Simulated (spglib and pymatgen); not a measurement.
# ZnSO$_{4}$ in Pnma

Space group Pnma (No. 62); a = 8.6020 Å, b = 6.6679 Å, c = 4.7528 Å, α = β = γ = 90.00°

| atom | site | symmetry | x | y | z |
|---|---|---|---|---|---|
| Zn | 4a | -1 | 0.0000 | 0.0000 | 0.0000 |
| S | 4c | .m. | 0.1786 | 0.2500 | 0.4715 |
| O | 8d | 1 | 0.1252 | 0.0667 | 0.3341 |
| O | 4c | .m. | 0.1263 | 0.2500 | 0.7679 |
| O | 4c | .m. | 0.3528 | 0.2500 | 0.4534 |

Q: How many optical modes are there at Γ, of which symmetry, and which show in IR and Raman spectra?

A: Point group mmm, 24 atoms in the primitive cell, 72 modes. Γ = 9Ag + 6B1g + 9B2g + 6B3g + 9Au + 12B1u + 9B2u + 12B3u. Acoustic: B1u + B2u + B3u. IR active: 11B1u + 8B2u + 11B3u. Raman active: 9Ag + 6B1g + 9B2g + 6B3g. Silent: 9Au. (Labels as in phonopy's character tables, standard setting.)

Structure: Materials Project mp-5126, relaxed with DFT. By spglib and pymatgen, symprec 0.01 Å.
